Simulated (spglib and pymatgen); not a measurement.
```
BaSr3
1.0
    8.76062     0.00000     0.00000
   -4.38031     7.58692     0.00000
    0.00000     0.00000     7.11881
Ba Sr
2 6
Direct
  0.33333   0.66667   0.75000
  0.66667   0.33333   0.25000
  0.16502   0.33005   0.25000
  0.83498   0.66995   0.75000
  0.83498   0.16502   0.75000
  0.16502   0.83498   0.25000
  0.66995   0.83498   0.25000
  0.33005   0.16502   0.75000
```

Question: Compute the reciprocal basis b1, b2, b3 (a_i·b_j = 2π δ_ij).

Answer: rows in 1/Å:
```
0.7172  0.4141  0.0000
0.0000  0.8282  0.0000
0.0000  0.0000  0.8826
```

Zone volume 0.5242 Å⁻³.

Question: How many irreducible k-points remain of a Γ-centred 6×6×6 mesh, with time reversal?

Answer: 28 of 216.

The structure is the DFT-relaxed one (GGA, GGA+U or r2SCAN) of Materials Project entry mp-984699. By spglib and pymatgen, symprec 0.01 Å.
